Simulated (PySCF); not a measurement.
Gas-phase reaction: 2 AlCl + 2 Cl2 + AlH3 → 3 AlHCl2

Energies from PySCF (xtb for GFN2), thermal terms from the rigid-rotor harmonic-oscillator model, ideal gas at 1 bar. † marks an energy on the PBE0/def2-TZVP geometry and frequencies; other levels use their own. MP2 and CCSD(T) freeze the core. All species are closed-shell singlets. AlH3, AlHCl2: computed as isolated molecules; such fragments, hydroxides, amides, oligomers or adducts are transient or little studied in the gas. MP2 isn't extrapolated to the basis-set limit; its ΔH°(298 K) is -1202.0 kJ in def2-SVP and -1162.7 kJ in def2-TZVPP. CCSD(T) isn't extrapolated to the basis-set limit; its ΔH°(298 K) is -1129.9 kJ in def2-SVP and -1101.7 kJ in def2-TZVPP. The harmonic model lacks anharmonicity and excited electronic states, which grow with temperature; levels with a mode under 35 cm⁻¹ are left out.

ΔH° and ΔS° at 298 K: CCSD(T)/def2-TZVPP† -1102 kJ, -243 J/K; GFN2-xTB -1217 kJ, -238 J/K; HF/def2-TZVP† -1134 kJ, -243 J/K; MP2/def2-SVP† -1202 kJ, -243 J/K.

Question: With the heat capacities included, give log10 K (1 bar) at 800, 1000, 1400, 1800, 2500 K from CCSD(T)/def2-TZVPP†, GFN2-xTB, HF/def2-TZVP†, MP2/def2-SVP†.

Answer: 
```json
[
 {"T (K)": "800", "CCSD(T)/def2-TZVPP†": "59.4", "GFN2-xTB": "67.2", "HF/def2-TZVP†": "61.5", "MP2/def2-SVP†": "66.0"},
 {"T (K)": "1000", "CCSD(T)/def2-TZVPP†": "45.1", "GFN2-xTB": "51.4", "HF/def2-TZVP†": "46.8", "MP2/def2-SVP†": "50.3"},
 {"T (K)": "1400", "CCSD(T)/def2-TZVPP†": "28.8", "GFN2-xTB": "33.4", "HF/def2-TZVP†": "30.0", "MP2/def2-SVP†": "32.6"},
 {"T (K)": "1800", "CCSD(T)/def2-TZVPP†": "19.8", "GFN2-xTB": "23.4", "HF/def2-TZVP†": "20.8", "MP2/def2-SVP†": "22.8"},
 {"T (K)": "2500", "CCSD(T)/def2-TZVPP†": "11.1", "GFN2-xTB": "13.7", "HF/def2-TZVP†": "11.8", "MP2/def2-SVP†": "13.2"}
]
```
